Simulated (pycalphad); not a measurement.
Effect of Zn content in Mg-Zn-Cu

Source of the numbers: pycalphad with the COST 507 light-alloy database (1999); pressure 1 atm. The data set is of 1999 and partly superseded. Phase fractions are per mole of atoms.

**Question.** One of these alloys has its liquidus at 895 K, its solidus at 721 K, and holds hcp 0.95, LAVES_C15 0.05 at 450 K. Which?
(A) Mg-8.973Zn-2.762Cu (wt.%)
(B) Mg-38.46Zn-2.22Cu (wt.%)
(C) Mg-6.096Zn-2.815Cu (wt.%)

**Answer.** C, Mg-6.096Zn-2.815Cu (wt.%). The others: Mg-8.973Zn-2.762Cu (wt.%), liquidus 885, solidus 702; Mg-38.46Zn-2.22Cu (wt.%), liquidus 734, solidus 626

Database names, with the compositions (at.%) that they take in these runs: LAVES_C15: Zn 37-45 Mg 33 Cu 22-29.
